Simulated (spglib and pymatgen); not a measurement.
```cif
data_Gd2O12Sr4Ta2
_chemical_formula_sum 'Sr4 Gd2 Ta2 O12'
_space_group_name_H-M_alt 'P21/c'
_space_group_IT_number 14
_space_group_name_Hall '-P 2ybc'
_cell_length_a 5.85683
_cell_length_b 6.00864
_cell_length_c 10.20305
_cell_angle_alpha 90.000
_cell_angle_beta 124.906
_cell_angle_gamma 90.000
loop_
_atom_site_label
_atom_site_type_symbol
_atom_site_symmetry_multiplicity
_atom_site_Wyckoff_symbol
_atom_site_fract_x
_atom_site_fract_y
_atom_site_fract_z
_atom_site_occupancy
Sr1 Sr 4 e 0.24152 0.45638 0.25259 1
Gd1 Gd 2 d 0.50000 0.00000 0.50000 1
Ta1 Ta 2 a 0.00000 0.00000 0.00000 1
O1 O 4 e 0.31795 0.03080 0.23208 1
O2 O 4 e 0.13996 0.22741 0.44972 1
O3 O 4 e 0.76611 0.19180 0.04137 1
```

Q: Treat the ions as point charges Sr +2, Gd +3, Ta +5, O -2: what are the Madelung potentials and the lattice sum per formula unit?

A: Ewald energy -350.35 eV per Sr2GdTaO6 (-33803 kJ/mol). Potentials: Sr (4e) -19.80 V, Gd (2d) -31.19 V, Ta (2a) -51.20 V, O (4e at 0.318, 0.031, 0.232) 22.74 V, O (4e at 0.140, 0.227, 0.450) 22.52 V, O (4e at 0.766, 0.192, 0.041) 22.72 V (zero of potential: the cell average). This is the point-charge term alone, without repulsion, polarisation or covalency.

The structure is the DFT-relaxed one (GGA, GGA+U or r2SCAN) of Materials Project entry mp-1209102. By spglib and pymatgen, symprec 0.01 Å.
